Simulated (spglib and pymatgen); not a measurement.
## Ca(NiGe)2 in I4/mmm

Space group I4/mmm (No. 139); a = 4.0529 Å, b = 4.0529 Å, c = 9.9771 Å, α = 90.00°, β = 90.00°, γ = 90.00°

```json
[
 {"atom": "Ca", "site": "2a", "symmetry": "4/mmm", "x": "0.0000", "y": "0.0000", "z": "0.0000"},
 {"atom": "Ni", "site": "4d", "symmetry": "-4m2", "x": "0.0000", "y": "0.5000", "z": "0.2500"},
 {"atom": "Ge", "site": "4e", "symmetry": "4mm", "x": "0.0000", "y": "0.0000", "z": "0.3680"}
]
```

**Question.** Decompose the zone-centre vibrations into irreducible representations and say which are IR or Raman active.

**Answer.** Point group 4/mmm, 5 atoms in the primitive cell, 15 modes. Γ = A1g + B1g + 2Eg + 3A2u + 3Eu. Acoustic: A2u + Eu. IR active: 2A2u + 2Eu. Raman active: A1g + B1g + 2Eg. Silent: none. (Labels as in phonopy's character tables, standard setting.)

The structure is the DFT-relaxed one (GGA, GGA+U or r2SCAN) of Materials Project entry mp-2949. (spglib and pymatgen; tolerance 0.01 Å.)
